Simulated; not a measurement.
Effort and miss along a sweep of basis.ecutwfc: Cs₂O (Pn-3m, 6 atoms in the cell)

```
Cs2O
1.0
    6.74302     0.00000     0.00000
    0.00000     6.74302     0.00000
    0.00000     0.00000     6.74302
Cs O
4 2
Cartesian
  5.05727   5.05727   5.05727
  5.05727   1.68576   1.68576
  1.68576   5.05727   1.68576
  1.68576   1.68576   5.05727
  0.00000   0.00000   0.00000
  3.37151   3.37151   3.37151
```

Computed with PBE, harder PAW files (source: dft) (plane waves).

Base settings: basis.ecutwfc = 930 eV; kpoints.mp_grid.grid = 3 3 3; hamiltonian.xc = pbe; hamiltonian.pseudopotentials = {kind: paw, source: dft}; scf.occupations.method = gaussian; scf.occupations.width = 0.05 eV.

Misses are taken against the tightest run, 1860 eV, which need not be fully converged itself. The energy is the free energy per atom.

The count of work is k-points × plane waves × bands × iterations; it is no time, and leaves out set-up, grids and terms that scale otherwise. Core times come from one kind of shared machine and are given to one figure; runs under 30 s give none.

The program's pressure holds its estimate of the finite-basis (Pulay) stress, which hides part of the cutoff error; the uncorrected pressure shows it.

The starting cell was generated: these elements placed on a structure prototype, without a prior relaxation; it need not be a known phase or ordering of this composition. Its lattice was rescaled by a random factor within 2.5 % of one. The program's pressure includes its estimate of the finite-basis (Pulay) stress. The run gives no clean gap (levels at the Fermi energy touch, overlap or are partly filled at this smearing), which alone does not show that the compound is a metal.

The runs (basis.ecutwfc): 370 eV | 465 eV | 560 eV | 650 eV | 745 eV | 835 eV | 930 eV | 1070 eV | 1210 eV | 1395 eV | 1630 eV | 1860 eV.

**Question.** Which is the coarsest setting among those run that, with all tighter ones, holds the energy within 2 meV/atom of the reference, and what does it save?

**Answer.** 835 eV, off by 0.40 meV/atom; it needs 0.28 of the reference's count of work.

**Question.** What does the step from 370 eV to 835 eV buy?

**Answer.** It takes the miss in the energy from 1200 to 0.40 meV/atom, for 2.9 times the count of work.

| basis.ecutwfc | energy less reference (meV/atom) | uncorrected pressure less reference (GPa) | count of work / reference | core time / reference (rough) |
|---|---|---|---|---|
| 370 eV | 1214.49 | -12.26 | 0.096 | – |
| 465 eV | 334.49 | -4.56 | 0.14 | – |
| 560 eV | 82.32 | -1.51 | 0.18 | – |
| 650 eV | 18.33 | -0.45 | 0.19 | – |
| 745 eV | 2.81 | -0.09 | 0.25 | – |
| 835 eV | 0.40 | -0.01 | 0.28 | – |
| 930 eV | 0.17 | 0.00 | 0.33 | – |
| 1070 eV | 0.13 | 0.00 | 0.40 | – |
| 1210 eV | 0.07 | 0.00 | 0.48 | 0.5 |
| 1395 eV | 0.06 | 0.00 | 0.65 | 0.5 |
| 1630 eV | 0.02 | 0.00 | 0.75 | 0.7 |
| 1860 eV | 0.00 | 0.00 | 1.0 | 1 |

Keys are those of the program.
